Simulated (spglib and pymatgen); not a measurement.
Simulated powder pattern, Cu Kα, λ = 1.54184 Å (kinematic, ideal powder, no thermal factors, no anomalous dispersion; the 14 strongest lines at most, above 1 %, up to 2θ = 90°):

```csv
2θ (°),I/Imax (%)
17.51,19
27.28,100
28.40,15
36.37,17
45.28,46
45.32,22
48.94,5.9
53.64,15
53.70,27
64.25,5.5
66.03,6.5
72.78,11
83.61,7.3
83.69,13
```

**Question.** Which structure gives this pattern?
A) AlCuSnSe4, I-4 (No. 82), a = b = 5.6600 Å, c = 11.3369 Å, α = β = γ = 90.00°
B) ZnCu2SnSe4, I-42m (No. 121), a = b = 5.7577 Å, c = 11.5208 Å, α = β = γ = 90.00°
C) ZnCu2SnSe4, I-4 (No. 82), a = b = 5.7713 Å, c = 11.4797 Å, α = β = γ = 90.00°
D) AlCuGeSe4, I-4 (No. 82), a = b = 5.5849 Å, c = 10.7639 Å, α = β = γ = 90.00°

**Answer.** A, AlCuSnSe4, I-4 (No. 82), a = b = 5.6600 Å, c = 11.3369 Å, α = β = γ = 90.00°

Other candidates: ZnCu2SnSe4, DFT-relaxed, Materials Project mp-16564; AlCuGeSe4, DFT-relaxed, Materials Project mp-1228980; ZnCu2SnSe4, DFT-relaxed, Materials Project mp-1078918.

Structure: Materials Project mp-1229027, relaxed with DFT. Analysis: spglib and pymatgen, 0.01 Å.
